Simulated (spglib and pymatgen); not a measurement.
```yaml
crystal:
  lattice:
    - [-2.10631, 2.10631, 4.99562]
    - [2.10631, -2.10631, 4.99562]
    - [2.10631, 2.10631, -4.99562]
  atoms:
    - { symbol: Ce, position: [0.99660, 0.99660, 0.00000] }
    - { symbol: Si, position: [0.42359, 0.42359, 0.00000] }
    - { symbol: Si, position: [0.26552, 0.76552, 0.50000] }
    - { symbol: Si, position: [0.76552, 0.26552, 0.50000] }
    - { symbol: Os, position: [0.65777, 0.65777, 0.00000] }
```

Task: Convert this structure to an XYZ file.

Result: 
```xyz
5
Lattice="-2.1063 2.1063 4.9956 2.1063 -2.1063 4.9956 2.1063 2.1063 -4.9956" Properties=species:S:1:pos:R:3 pbc="T T T"
Ce     0.0000     0.0000     9.9573
Si     0.0000     0.0000     4.2322
Si     2.1063     0.0000     2.6529
Si     0.0000     2.1063     2.6529
Os     0.0000     0.0000     6.5719
```

Structure: Materials Project mp-1068364, relaxed with DFT. (spglib and pymatgen; tolerance 0.01 Å.)
